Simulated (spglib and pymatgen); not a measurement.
**Nb(GaNi4)3 structure problem**

An unreduced description of a crystal follows.

```
Nb(GaNi4)3
1.0
  -11.95251    -7.12374     4.39506
   -9.91601    -9.83652     5.53636
   -2.50357     3.78519     2.24113
Ga Nb Ni
3 1 12
Cartesian
-11.50316  -6.25905   6.10342
-20.64989 -11.38055  10.25111
-14.30894  -8.26129   6.35080
 -5.29337  -3.23338   2.21468
-19.37686 -13.25798   9.12867
-10.25138  -8.15164   4.98286
 -6.54516  -1.34079   3.33524
-15.58197  -6.38385   7.47324
 -8.26812  -1.86746   5.15778
-11.11226  -3.89707   5.40854
-11.89406  -8.62102   6.79831
 -7.01634  -3.76005   4.03721
 -9.86048  -5.78967   4.28797
-13.14584  -6.72843   7.91888
-15.98998  -8.75804   8.16964
-14.73820 -10.65064   7.04907
```

### Question
Determine the space group and list the independent atoms.

### Answer
Tetragonal, point group 4/mmm, Pearson symbol tP16; the primitive cell holds 16 atoms. Sites, in one of the equivalent choices of origin:

Space group P4/mmm (No. 123); a = 3.579 Å, b = 3.579 Å, c = 14.146 Å, α = 90.00°, β = 90.00°, γ = 90.00°

| atom | site | symmetry | x | y | z |
|---|---|---|---|---|---|
| Nb | 1a | 4/mmm | 0.0000 | 0.0000 | 0.0000 |
| Ga | 2g | 4mm | 0.0000 | 0.0000 | 0.2557 |
| Ga | 1b | 4/mmm | 0.0000 | 0.0000 | 0.5000 |
| Ni | 1c | 4/mmm | 0.5000 | 0.5000 | 0.0000 |
| Ni | 2h | 4mm | 0.5000 | 0.5000 | 0.2539 |
| Ni | 1d | 4/mmm | 0.5000 | 0.5000 | 0.5000 |
| Ni | 4i | 2mm. | 0.0000 | 0.5000 | 0.1297 |
| Ni | 4i | 2mm. | 0.0000 | 0.5000 | 0.3773 |

Structure: Materials Project mp-1220743, relaxed with DFT. (spglib and pymatgen; tolerance 0.01 Å.)
